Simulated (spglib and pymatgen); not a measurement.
```cif
data_Ga2Si2Sr4
_chemical_formula_sum 'Sr4 Ga2 Si2'
_space_group_name_H-M_alt 'Amm2'
_space_group_IT_number 38
_space_group_name_Hall 'A 2 -2'
_cell_length_a 4.23087
_cell_length_b 4.72283
_cell_length_c 11.78289
_cell_angle_alpha 90.000
_cell_angle_beta 90.000
_cell_angle_gamma 90.000
loop_
_space_group_symop_operation_xyz
  'x, y, z'
  '-x, -y, z'
  '-x, y, z'
  'x, -y, z'
  'x, y+1/2, z+1/2'
  '-x, -y+1/2, z+1/2'
  '-x, y+1/2, z+1/2'
  'x, -y+1/2, z+1/2'
loop_
_atom_site_label
_atom_site_type_symbol
_atom_site_symmetry_multiplicity
_atom_site_Wyckoff_symbol
_atom_site_fract_x
_atom_site_fract_y
_atom_site_fract_z
_atom_site_occupancy
Sr1 Sr 2 b 0.50000 0.50000 0.13924 1
Sr2 Sr 2 a 0.00000 0.00000 0.35878 1
Ga1 Ga 2 b 0.50000 0.50000 0.43840 1
Si1 Si 2 a 0.00000 0.00000 0.06359 1
```

Q: Decompose the zone-centre vibrations into irreducible representations and say which are IR or Raman active.

A: Point group mm2, 4 atoms in the primitive cell, 12 modes. Γ = 4A1 + 4B1 + 4B2. Acoustic: A1 + B1 + B2. IR active: 3A1 + 3B1 + 3B2. Raman active: 3A1 + 3B1 + 3B2. Silent: none. (Labels as in phonopy's character tables, standard setting.)

Q: State what symmetry allows for the dielectric, piezoelectric and elastic tensors.

A: 
| Item | Result |
|---|---|
| Point group | mm2 |
| Centre of inversion | no |
| Chiral (Sohncke) group | no |
| Spontaneous polarisation | allowed, components z |
| Dielectric tensor | 3 independent; non-zero ε11, ε22, ε33 |
| Piezoelectric tensor | 5 independent; non-zero d15, d24, d31, d32, d33 |
| Elastic tensor | 9 independent; non-zero C11, C12, C13, C22, C23, C33, C44, C55, C66 |

(Cartesian frame: a along x, b in the xy plane; Voigt indices.)

The structure is the DFT-relaxed one (GGA, GGA+U or r2SCAN) of Materials Project entry mp-1218812. Worked out with spglib and pymatgen to 0.01 Å.
